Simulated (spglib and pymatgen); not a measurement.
Total pair distribution g(r) of the ideal crystal, all pairs weighted alike, broadened by a Gaussian of σ = 0.08 Å:

(r (Å), g(r)): (2.6, 0.00); (2.7, 0.03); (2.8, 0.61); (2.9, 3.16); (3.0, 4.51); (3.1, 4.11); (3.2, 1.89); (3.3, 0.21); (3.4, 0.01); (3.5, 0.00); (3.6, 0.00); (3.7, 0.00); (3.8, 0.00); (3.9, 0.05); (4.0, 0.49); (4.1, 1.52); (4.2, 3.80); (4.3, 5.04); (4.4, 2.01); (4.5, 0.88); (4.6, 0.62); (4.7, 0.11); (4.8, 0.00); (4.9, 0.00); (5.0, 0.11); (5.1, 1.02); (5.2, 2.37); (5.3, 1.81); (5.4, 0.71); (5.5, 0.35); (5.6, 0.07); (5.7, 0.02); (5.8, 0.18); (5.9, 0.57); (6.0, 0.91)

Question: Which structure gives this pair distribution?
(A) YbCeSe3, Cmcm (No. 63), a = 4.0357 Å, b = 13.8743 Å, c = 9.6613 Å, α = β = γ = 90.00°
(B) TlCr3Se5, C2/m (No. 12), a = 20.3717 Å, b = 3.7091 Å, c = 12.7338 Å, α = γ = 90.00°, β = 122.40°
(C) YbTlPd, P-62m (No. 189), a = b = 7.7590 Å, c = 3.9925 Å, α = β = 90.00°, γ = 120.00°
(D) YbTlSe2, R-3m, hexagonal axes (No. 166), a = b = 4.2636 Å, c = 21.2939 Å, α = β = 90.00°, γ = 120.00°

Answer: D, YbTlSe2, R-3m, hexagonal axes (No. 166), a = b = 4.2636 Å, c = 21.2939 Å, α = β = 90.00°, γ = 120.00°

Other candidates: YbTlPd, DFT-relaxed, Materials Project mp-11548; YbCeSe3, DFT-relaxed, Materials Project mp-20764; TlCr3Se5, DFT-relaxed, Materials Project mp-1190043.

Structure: Materials Project mp-570118, relaxed with DFT. Analysis: spglib and pymatgen, 0.01 Å.
